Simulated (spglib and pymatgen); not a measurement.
TmSnRh: hexagonal, a = 7.5380 Å, b = 7.5380 Å, c = 3.7109 Å, α = 90.00°, β = 90.00°, γ = 120.00°.

Q: Compute d for (-2 3 2) and (1 -2 2) and their interplanar angle.

A: d(-2 3 2) = 1.483 Å, d(1 -2 2) = 1.665 Å, angle between normals 62.8°; both lie in the zone [10 6 1].

Q: Give the spacings of the planes (-2 1 2) and (210) and the angle between them.

A: d(-2 1 2) = 1.665 Å, d(210) = 2.467 Å, angle between normals 106.8°; both lie in the zone [-1 2 -2].

Q: Give the spacings of the planes (-2 1 1) and (-2 2 3) and the angle between them.

A: d(-2 1 1) = 2.644 Å, d(-2 2 3) = 1.157 Å, angle between normals 28.2°; both lie in the zone [1 4 -2].

Coordinates from mp-11974 of the Materials Project (computed, not measured). Worked out with spglib and pymatgen to 0.01 Å.
